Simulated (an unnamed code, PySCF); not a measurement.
Isomers of C2H6AlF: 1 is [CH3][Al]([CH3])[F], 2 is C[CH2][AlH][F]; one conformer of each (the lowest of an xTB search), B3LYP-D3(BJ)/def2-TZVP minima.
Isomer 1 (charge 0, multiplicity 1):
```xyz
10

C      1.7347    -0.2007     0.1919
Al     0.0034     0.6386    -0.1037
C     -1.7225    -0.2614    -0.1192
F     -0.0164     2.2820    -0.3654
H      1.8186    -0.5590     1.2230
H      2.5657     0.4826     0.0098
H      1.8650    -1.0762    -0.4508
H     -2.4170     0.2059     0.5844
H     -1.6431    -1.3201     0.1370
H     -2.1882    -0.1918    -1.1068
```
Isomer 2 (charge 0, multiplicity 1, Z-matrix in Å and degrees):
```
C
H 1 1.0963
H 1 1.0963 2 104.52
C 1 1.5369 2 110.33 3 118.58
H 4 1.0924 1 111.73 2 -177.69
H 4 1.0924 5 106.82 1 122.46
H 4 1.0927 5 107.22 6 114.67
Al 1 1.9515 2 108.00 3 -114.82
F 8 1.6603 1 118.45 2 56.09
H 8 1.5756 9 115.94 1 -180.00
```

No zero-point or thermal terms.

Rows in STO-3G carry no dispersion term and start afresh at each structure.

Run with the unnamed code with Gaussian orbitals; PySCF for STO-3G rows, the dispersion terms. Each number belongs to the level named beside it.

| level | electronic energy of isomer 2 less that of isomer 1 (eV) |
|---|---|
| HF/STO-3G | 0.846 |
| HF/cc-pV(D+d)Z | 0.552 |
| BLYP-D4/def2-TZVPP | 0.681 |
| revPBE-D4/def2-TZVPP | 0.656 |
| r2SCAN-D4/def2-TZVPP | [?] |
| B3LYP/def2-TZVPP | 0.694 |
| PBE0/def2-TZVPP | 0.688 |
| BHLYP-D4/def2-TZVPP | 0.667 |
| wB97M-V/def2-TZVPP | 0.696 |

Problem. Complete the blanks.

Solution. 
- r2SCAN-D4/def2-TZVPP, electronic energy of isomer 2 less that of isomer 1 (eV): 0.738
